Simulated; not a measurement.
Cost against accuracy: basis.ecutwfc for CuSe2 (P1, 6 atoms in the cell)

```
CELL_PARAMETERS angstrom
      5.02627     0.00000     0.00000
      0.00000     6.16427     0.00000
      0.00000     0.00000     3.78077
ATOMIC_POSITIONS crystal
  Cu 0.01217 0.00534 0.00627
  Cu 0.50484 0.50430 0.50035
  Se 0.18874 0.38688 0.01820
  Se 0.81079 0.62238 0.97839
  Se 0.67259 0.10199 0.48920
  Se 0.31086 0.87911 0.50759
```

Level of theory: PBEsol, harder PAW files (source: dft) made with PBE (plane waves).

Base settings: basis.ecutwfc = 700 eV; kpoints.mp_grid.grid = 5 4 6; hamiltonian.xc = pbesol; hamiltonian.pseudopotentials = {kind: paw, source: dft}; scf.occupations.method = cold; scf.occupations.width = 0.2 eV.

Misses are taken against the tightest run, 1400 eV, which need not be fully converged itself. The energy is the free energy per atom.

The count of work is k-points × plane waves × bands × iterations; it is no time, and leaves out set-up, grids and terms that scale otherwise. Core times come from one kind of shared machine and are given to one figure; runs under 30 s give none.

The program's pressure holds its estimate of the finite-basis (Pulay) stress, which hides part of the cutoff error; the uncorrected pressure shows it.

The starting cell comes from a database of computed structures (which also holds hypothetical and non-ambient phases and stackings), without a prior relaxation at this level. Its atoms were displaced at random from the sites of space group no. 58. Spin polarisation is off. In the base run, forces exceed 1 eV/Å. The program's pressure includes its estimate of the finite-basis (Pulay) stress. The run gives no clean gap (levels at the Fermi energy touch, overlap or are partly filled at this smearing), which alone does not show that the compound is a metal.

The runs (basis.ecutwfc): 280 eV | 350 eV | 420 eV | 490 eV | 560 eV | 630 eV | 700 eV | 805 eV | 910 eV | 1050 eV | 1225 eV | 1400 eV.

Which is the coarsest setting among those run that, with all tighter ones, holds the energy within 5 meV/atom of the reference, and what does it save?

630 eV, off by 0.88 meV/atom; it needs 0.30 of the reference's count of work.

Which is the coarsest setting among those run that, with all tighter ones, holds the energy within 0.5 meV/atom of the reference, and what does it save?

700 eV, off by 0.44 meV/atom; it needs 0.35 of the reference's count of work and about 0.2 of the reference's time.

What does the step from 350 eV to 630 eV buy?

It takes the miss in the energy from 4600 to 0.88 meV/atom, for 2.7 times the count of work.

```tsv
basis.ecutwfc	energy less reference (meV/atom)	pressure less reference (GPa)	largest difference in the force on any atom (eV/Å)	uncorrected pressure less reference (GPa)	count of work / reference	core time / reference (rough)
280 eV	24212.90	2.10	0.769	-857.40	0.081	–
350 eV	4554.77	0.11	0.134	-215.35	0.11	–
420 eV	751.73	-0.15	0.036	-46.70	0.15	–
490 eV	100.46	0.03	0.008	-8.24	0.19	–
560 eV	9.71	0.00	0.001	-1.06	0.25	–
630 eV	0.88	0.00	0.000	-0.07	0.30	–
700 eV	0.44	0.00	0.000	0.00	0.35	0.2
805 eV	0.35	0.00	0.000	0.00	0.44	0.3
910 eV	0.27	0.00	0.000	0.00	0.52	0.3
1050 eV	0.11	0.00	0.000	0.00	0.65	0.6
1225 eV	0.02	0.00	0.000	0.00	0.82	0.8
1400 eV	0.00	0.00	0.000	0.00	1.0	1
```

Keys are those of the program.
